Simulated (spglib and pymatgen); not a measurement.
Simulated powder pattern, Cu Kα, λ = 1.54184 Å (kinematic, ideal powder, no thermal factors, no anomalous dispersion; the 14 strongest lines at most, above 1 %, up to 2θ = 90°):

```json
[
 {"2θ (°)": "17.94", "I/Imax (%)": "2.1"},
 {"2θ (°)": "25.48", "I/Imax (%)": "2.0"},
 {"2θ (°)": "31.34", "I/Imax (%)": "100"},
 {"2θ (°)": "36.34", "I/Imax (%)": "51"},
 {"2θ (°)": "40.81", "I/Imax (%)": "1.2"},
 {"2θ (°)": "52.34", "I/Imax (%)": "36"},
 {"2θ (°)": "62.28", "I/Imax (%)": "42"},
 {"2θ (°)": "65.39", "I/Imax (%)": "12"},
 {"2θ (°)": "77.18", "I/Imax (%)": "5.7"},
 {"2θ (°)": "85.64", "I/Imax (%)": "18"},
 {"2θ (°)": "88.43", "I/Imax (%)": "17"}
]
```

### Question
To which candidate does the pattern belong?
A. PmSe, Fm-3m (No. 225), a = b = c = 5.9211 Å, α = β = γ = 90.00°
B. PbS, Cmcm (No. 63), a = 4.1599 Å, b = 11.9826 Å, c = 4.2793 Å, α = β = γ = 90.00°
C. Pm3Pb, Pm-3m (No. 221), a = b = c = 4.9441 Å, α = β = γ = 90.00°
D. PbI2, P-3m1 (No. 164), a = b = 4.6127 Å, c = 7.2570 Å, α = β = 90.00°, γ = 120.00°

### Answer
C, Pm3Pb, Pm-3m (No. 221), a = b = c = 4.9441 Å, α = β = γ = 90.00°

Other candidates: PmSe, DFT-relaxed, Materials Project mp-1232234; PbI2, DFT-relaxed, Materials Project mp-22893; PbS, DFT-relaxed, Materials Project mp-1018115.

The structure is the DFT-relaxed one (GGA, GGA+U or r2SCAN) of Materials Project entry mp-867189. By spglib and pymatgen, symprec 0.01 Å.
